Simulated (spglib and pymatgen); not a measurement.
**PrAlSi2: one structure**

Input:

```cif
data_Al2Pr2Si4
_chemical_formula_sum 'Pr2 Al2 Si4'
_space_group_name_H-M_alt 'P 1'
_space_group_IT_number 1
_cell_length_a 4.15588
_cell_length_b 4.15588
_cell_length_c 11.29962
_cell_angle_alpha 90.000
_cell_angle_beta 90.000
_cell_angle_gamma 120.000
loop_
_space_group_symop_operation_xyz
  'x, y, z'
loop_
_atom_site_label
_atom_site_type_symbol
_atom_site_fract_x
_atom_site_fract_y
_atom_site_fract_z
_atom_site_occupancy
Pr1 Pr 0.00000 0.00000 0.18178 1
Pr2 Pr 0.00000 0.00000 0.81822 1
Al1 Al 0.66667 0.33333 0.41825 1
Al2 Al 0.33333 0.66667 0.58175 1
Si1 Si 0.66667 0.33333 0.64280 1
Si2 Si 0.33333 0.66667 0.35720 1
Si3 Si 0.33333 0.66667 0.99507 1
Si4 Si 0.66667 0.33333 0.00493 1
```

Task: Reduce this cell to its standard setting and name the space group.

Result: Trigonal, point group -3m, Pearson symbol hP8; the primitive cell holds 8 atoms. Sites, in one of the equivalent choices of origin:

Space group P-3m1 (No. 164); a = b = 4.1559 Å, c = 11.2996 Å, α = β = 90.00°, γ = 120.00°

| atom | site | symmetry | x | y | z |
|---|---|---|---|---|---|
| Pr | 2c | 3m. | 0.0000 | 0.0000 | 0.1818 |
| Al | 2d | 3m. | 0.6667 | 0.3333 | 0.4183 |
| Si | 2d | 3m. | 0.3333 | 0.6667 | 0.3572 |
| Si | 2d | 3m. | 0.6667 | 0.3333 | 0.0049 |

The structure is the DFT-relaxed one (GGA, GGA+U or r2SCAN) of Materials Project entry mp-571554. Worked out with spglib and pymatgen to 0.01 Å.
